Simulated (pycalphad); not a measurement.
Computed with pycalphad from the COST 507 light-alloy database (1999), at 1 atm. These are 1990s assessments: newer ones move some temperatures and phases. Kinetics are ignored, which matters at the lower temperatures.

Molar enthalpy of Ti-5.5Nb (at.%) in equilibrium (SER reference):

```tsv
T (K)	H (kJ/mol)	phases
3000	119.36	LIQUID
2800	110.15	LIQUID
2600	100.95	LIQUID
2400	91.77	LIQUID
2200	82.62	LIQUID
2100	78.05	LIQUID
2000	73.49	LIQUID
1900	54.65	BCC_A2
1800	51.03	BCC_A2
1600	44.20	BCC_A2
1400	37.82	BCC_A2
1200	31.79	BCC_A2
1000	23.01	HCP_A3 + BCC_A2
800	14.80	HCP_A3 + BCC_A2
600	8.36	HCP_A3 + BCC_A2
```

Cooling from 2000 K to 1900 K, across the freezing range, releases 18.8 kJ/mol, or 374 J/g. The slope is 46 J/(mol K) in the liquid and 36 J/(mol K) just below the solidus, where it includes any heat of precipitation. Liquidus 1955 K, solidus 1952 K. Changes were sought between steps of 100 K, so a narrower field can be missed.

BCC_A2 is bcc; HCP_A3 is hcp.
